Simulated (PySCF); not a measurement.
One ligand Y is varied and pulled off as a radical: Zn(NH2)1–Y. All species are isolated molecules in the gas phase. One relaxed conformer stands for each flexible species; it need not be the lowest. Multiplicities are imposed; where one is given, others were not computed. Strings in code marks are SMILES.

Quantity: electronic energy of homolysis of the metal–ligand bond (relaxed doublet parts, no counterpoise, zero-point or spin–orbit term), in kcal/mol.

Level 1: B3LYP-D3(BJ)/def2-TZVP // TPSS-D3(BJ)/def2-SVP (PySCF)
Level 2: PBE-D3(BJ)/def2-TZVP // TPSS-D3(BJ)/def2-SVP (PySCF)
Level 3: TPSSh-D3(BJ)/def2-TZVP // TPSS-D3(BJ)/def2-SVP (PySCF)

```tsv
species	level 1	level 2	level 3
Cl: [Zn(NH2)(Cl)]	102.5	106.0	105.7
F: [Zn(NH2)(F)]	121.6	127.1	122.3
SH: [Zn(NH2)(SH)]	82.7	86.6	85.5
OCH3: [Zn(NH2)(OCH3)]	80.7	83.0	82.0
N(CH3)2: [Zn(NH2)(N(CH3)2)]	65.1	67.7	66.2
CH3: [Zn(NH2)(CH3)]	72.1	76.0	72.8
OH: [Zn(NH2)(OH)]	96.8	102.1	97.8
Br: [Zn(NH2)(Br)]	93.3	96.3	96.9
```
